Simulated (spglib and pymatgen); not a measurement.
**Sr₃(GeP₂)₂ in P2₁/c**

Space group P2₁/c (No. 14); a = 7.486 Å, b = 18.190 Å, c = 7.281 Å, α = γ = 90.00°, β = 112.07°

```csv
atom,site,symmetry,x,y,z
Sr,4e,1,0.2162,0.6845,0.0110
Sr,4e,1,0.2609,0.4417,0.0049
Sr,4e,1,0.2564,0.9360,0.0115
Ge,4e,1,0.2125,0.1277,0.0262
Ge,4e,1,0.3138,0.2589,0.4086
P,4e,1,0.4893,0.0686,0.2367
P,4e,1,0.0112,0.4390,0.2587
P,4e,1,0.0497,0.1853,0.2183
P,4e,1,0.4948,0.2990,0.2176
```

Question: Decompose the zone-centre vibrations into irreducible representations and say which are IR or Raman active.

Answer: Point group 2/m, 36 atoms in the primitive cell, 108 modes. Γ = 27Ag + 27Bg + 27Au + 27Bu. Acoustic: Au + 2Bu. IR active: 26Au + 25Bu. Raman active: 27Ag + 27Bg. Silent: none. (Labels as in phonopy's character tables, standard setting.)

Structure: Materials Project mp-18351, relaxed with DFT. Analysis: spglib and pymatgen, 0.01 Å.
